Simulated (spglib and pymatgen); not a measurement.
Sr₄Ru₆ClO₁₈ in I23

```cif
data_Cl2O36Ru12Sr8
_chemical_formula_sum 'Sr8 Ru12 Cl2 O36'
_space_group_name_H-M_alt 'I23'
_space_group_IT_number 197
_space_group_name_Hall 'I 2 2 3'
_cell_length_a 9.35428
_cell_length_b 9.35428
_cell_length_c 9.35428
_cell_angle_alpha 90.000
_cell_angle_beta 90.000
_cell_angle_gamma 90.000
loop_
_atom_site_label
_atom_site_type_symbol
_atom_site_symmetry_multiplicity
_atom_site_Wyckoff_symbol
_atom_site_fract_x
_atom_site_fract_y
_atom_site_fract_z
_atom_site_occupancy
Sr1 Sr 8 c 0.31281 0.31281 0.31281 1
Ru1 Ru 12 e 0.00000 0.50000 0.16345 1
Cl1 Cl 2 a 0.00000 0.00000 0.00000 1
O1 O 24 f 0.33153 0.28773 0.02127 1
O2 O 12 d 0.00000 0.00000 0.37342 1
```

Question: Describe the stacking of atomic layers parallel to (001) and the surface mesh of an ideal cut.

Answer: Surface mesh 9.354 Å × 9.354 Å, angle 90.0°, area 87.50 Å². The stacking repeats (up to a lateral shift) every 4.677 Å. Layers (atoms within 0.1 Å grouped), per mesh:

```tsv
layer	height (Å)	atoms	gap to next (Å)
1	0.00	O2	0.20
2	0.20	Cl O4 Ru4	0.20
3	0.40	O2	0.99
4	1.38	O	0.38
5	1.76	Ru O2	0.19
6	1.95	Sr2	0.23
7	2.18	O2	0.71
8	2.89	O2	0.23
9	3.13	Sr2	0.19
10	3.32	O2 Ru	0.38
11	3.69	O	0.99
```

Structure: Materials Project mp-1193929, relaxed with DFT. Worked out with spglib and pymatgen to 0.01 Å.
